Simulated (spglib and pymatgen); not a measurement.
Nd$_{2}$Mo$_{2}$O$_{7}$ in I4₁/a

```cif
data_Mo8Nd8O28
_chemical_formula_sum 'Nd8 Mo8 O28'
_space_group_name_H-M_alt 'I41/a :1'
_space_group_IT_number 88
_space_group_name_Hall 'I 4bw -1bw'
_cell_length_a 7.52107
_cell_length_b 7.52107
_cell_length_c 10.61961
_cell_angle_alpha 90.000
_cell_angle_beta 90.000
_cell_angle_gamma 90.000
loop_
_space_group_symop_operation_xyz
  'x, y, z'
  '-y, x+1/2, z+1/4'
  '-x+1/2, -y+1/2, z+1/2'
  'y+1/2, -x, z+3/4'
  '-x, -y+1/2, -z+1/4'
  'y, -x, -z'
  'x+1/2, y, -z+3/4'
  '-y+1/2, x+1/2, -z+1/2'
  'x+1/2, y+1/2, z+1/2'
  '-y+1/2, x, z+3/4'
  '-x, -y, z'
  'y, -x+1/2, z+1/4'
  '-x+1/2, -y, -z+3/4'
  'y+1/2, -x+1/2, -z+1/2'
  'x, y+1/2, -z+1/4'
  '-y, x, -z'
loop_
_atom_site_label
_atom_site_type_symbol
_atom_site_symmetry_multiplicity
_atom_site_Wyckoff_symbol
_atom_site_fract_x
_atom_site_fract_y
_atom_site_fract_z
_atom_site_occupancy
Nd1 Nd 8 d 0.25000 0.00000 0.37500 1
Mo1 Mo 8 c 0.00000 0.25000 0.12500 1
O1 O 16 f 0.20889 0.20874 0.00575 1
O2 O 8 e 0.00000 0.00000 0.20812 1
O3 O 4 b 0.00000 0.00000 0.50000 1
```

Which tensor components does the point group allow?

Point group: 4/m
Centre of inversion: yes
Chiral (Sohncke) group: no
Spontaneous polarisation: forbidden
Dielectric tensor: 2 independent; non-zero ε11, ε22, ε33
Piezoelectric tensor: all zero
Elastic tensor: 7 independent; non-zero C11, C12, C13, C16, C22, C23, C26, C33, C44, C55, C66

(Cartesian frame: a along x, b in the xy plane; Voigt indices.)

The structure is the DFT-relaxed one (GGA, GGA+U or r2SCAN) of Materials Project entry mp-690122. Analysis: spglib and pymatgen, 0.01 Å.
